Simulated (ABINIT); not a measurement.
## ABINIT run on AlSb (F-43m, 2 atoms in the cell): self-consistent single point

Method of the run: PBEsol, norm-conserving pseudopotentials (PseudoDojo nc-sr-04 PBEsol standard) (plane waves; ABINIT).

Input as run:

```
# AlSb, PseudoDojo nc-sr-04 PBEsol standard
pp_dirpath "./"
pseudos "Al.upf, Sb.upf"
acell 3*1.0
rprim
        -0.0000000000    5.8305742130    5.8305742130
         5.8305742130   -0.0000000000    5.8305742130
         5.8305742130    5.8305742130   -0.0000000000
natom 2
ntypat 2
znucl 13 51
typat 1 2
xred
         0.0000000000    0.0000000000    0.0000000000
         0.7500000000    0.7500000000    0.7500000000
ecut 40 Ha
ixc -116133
occopt 1
nband 11
kptopt 1
ngkpt 6 6 6
nshiftk 1
shiftk 0 0 0
nstep 100
tolvrs 1.0e-11
diemac 6
prtwf 0
prtden 0
prtvol 1
enunit 1
```

The program printed (abridged):

```
 Symmetries : space group F-4 3 m (#216); Bravais cF (face-center cubic)

 -outvars: echo values of preprocessed input variables --------
            acell      1.0000000000E+00  1.0000000000E+00  1.0000000000E+00 Bohr
           diemac      6.00000000E+00
             ecut      4.00000000E+01 Hartree
           enunit           1
              ixc     -116133
         kptrlatt        6    0    0      0    6    0      0    0    6
          kptrlen      4.94740628E+01
            natom           2
            nband          11
            ngfft          48      48      48
             nkpt          16
            nstep         100
             nsym          24
           ntypat           2
            rprim     -0.0000000000E+00  5.8305742130E+00  5.8305742130E+00
                       5.8305742130E+00 -0.0000000000E+00  5.8305742130E+00
                       5.8305742130E+00  5.8305742130E+00 -0.0000000000E+00
          spgroup         216
           tolvrs      1.00000000E-11
            typat      1  2
             xred      0.0000000000E+00  0.0000000000E+00  0.0000000000E+00
                       7.5000000000E-01  7.5000000000E-01  7.5000000000E-01
            znucl       13.00000   51.00000

== DATASET  1 ==================================================================

 Real(R)+Recip(G) space primitive vectors, cartesian coordinates (Bohr,Bohr^-1):
 R(1)=  0.0000000  5.8305742  5.8305742  G(1)= -0.0857548  0.0857548  0.0857548
 R(2)=  5.8305742  0.0000000  5.8305742  G(2)=  0.0857548 -0.0857548  0.0857548
 R(3)=  5.8305742  5.8305742  0.0000000  G(3)=  0.0857548  0.0857548 -0.0857548
 Unit cell volume ucvol=  3.9642769E+02 bohr^3
 Angles (23,13,12)=  6.00000000E+01  6.00000000E+01  6.00000000E+01 degrees

 getcut: wavevector=  0.0000  0.0000  0.0000  ngfft=  48  48  48
         ecut(hartree)=     40.000   => boxcut(ratio)=   2.04465

12 -116133 2 -1 1876                          pspcod,pspxc,lmax,lloc,mmax
     nproj     2     2     2     0

12 -116133 3 -1 1426                          pspcod,pspxc,lmax,lloc,mmax
     nproj     2     2     2     2

   1.00399570E+03                                ecore*ucvol(ha*bohr**3)

_setup2: Arith. and geom. avg. npw (full set) are    4789.199    4789.195

--- !BeginCycle
solver: {iscf: 7, nstep: 100, nline: 4, wfoptalg: 0, }
tolerances: {tolvrs: 1.00E-11, }
...

     iter   Etot(hartree)      deltaE(h)  residm     vres2
 ETOT  1  -92.161784539959    -9.216E+01 1.514E+00 4.486E+01
 ETOT  2  -93.075825714692    -9.140E-01 1.867E-02 1.269E+02
 ETOT  3  -93.087204924325    -1.138E-02 5.147E-03 2.813E+01
 ETOT  4  -93.090367597465    -3.163E-03 8.024E-04 2.968E-02
 ETOT  5  -93.090363398656     4.199E-06 2.754E-04 6.632E-02
 ETOT  6  -93.090370257690    -6.859E-06 2.032E-04 2.737E-03
 ETOT  7  -93.090370582195    -3.245E-07 6.898E-05 1.408E-05
 ETOT  8  -93.090370583602    -1.407E-09 5.569E-05 1.476E-06
 ETOT  9  -93.090370583779    -1.768E-10 1.857E-05 5.633E-09
 ETOT 10  -93.090370583781    -1.620E-12 2.243E-05 1.380E-09
 ETOT 11  -93.090370583780     7.390E-13 1.573E-05 9.953E-12

 At SCF step   11       vres2   =  9.95E-12 < tolvrs=  1.00E-11 =>converged.

 Cartesian components of stress tensor (hartree/bohr^3)
  sigma(1 1)=  1.43144079E-05  sigma(3 2)=  0.00000000E+00
  sigma(2 2)=  1.43144079E-05  sigma(3 1)=  0.00000000E+00
  sigma(3 3)=  1.43144079E-05  sigma(2 1)=  0.00000000E+00

 ----iterations are completed or convergence reached----

 reduced coordinates (array xred) for    2 atoms
       0.000000000000      0.000000000000      0.000000000000
       0.750000000000      0.750000000000      0.750000000000
 cartesian forces (eV/Angstrom) at end:
    1     -0.00000000000000    -0.00000000000000     0.00000000000000
    2      0.00000000000000     0.00000000000000    -0.00000000000000
 frms,max,avg= 2.6644300E-29 4.1743596E-29   0.000E+00  0.000E+00  0.000E+00 e/A
 length scales=  1.000000000000  1.000000000000  1.000000000000 bohr
              =  0.529177208590  0.529177208590  0.529177208590 angstroms
 Fermi (or HOMO) energy (eV) =   2.35216   Average Vxc (eV)=  -8.96627
 Eigenvalues (   eV  ) for nkpt=  16  k points:
 kpt#   1, nband= 11, wtk=  0.00463, kpt=  0.0000  0.0000  0.0000 (reduced coord)
 -25.83436  -25.83436  -25.83436  -25.81492  -25.81492   -8.31792    2.35216    2.35216
   2.35216    3.75740    5.44504
 prteigrs : prtvol=0 or 1, do not print more k-points.

--- !EnergyTerms
comment             : Components of total free energy in Hartree
kinetic             :  5.39756206358962E+01
hartree             :  2.78331338783020E+01
xc                  : -2.35107875286454E+01
Ewald energy        : -4.90960204267772E+01
psp_core            :  2.53260741404583E+00
local_psp           : -5.75965323474917E+01
non_local_psp       : -4.72283922091097E+01
total_energy        : -9.30903705837800E+01
total_energy_eV     : -2.53311780762489E+03
band_energy         : -1.00844120693310E+01
...

-Cartesian components of stress tensor (GPa)         [Pressure= -4.2114E-01 GPa]
- sigma(1 1)=  4.21144349E-01  sigma(3 2)=  0.00000000E+00
- sigma(2 2)=  4.21144349E-01  sigma(3 1)=  0.00000000E+00
- sigma(3 3)=  4.21144349E-01  sigma(2 1)=  0.00000000E+00

 Calculation completed.
```

The run converged in 11 iterations.

The starting cell comes from a database of computed structures (which also holds hypothetical and non-ambient phases and stackings), without a prior relaxation at this level. Its lattice was rescaled by a random factor within 2.5 % of one.

Cost on one core of a shared machine: roughly 70 s.
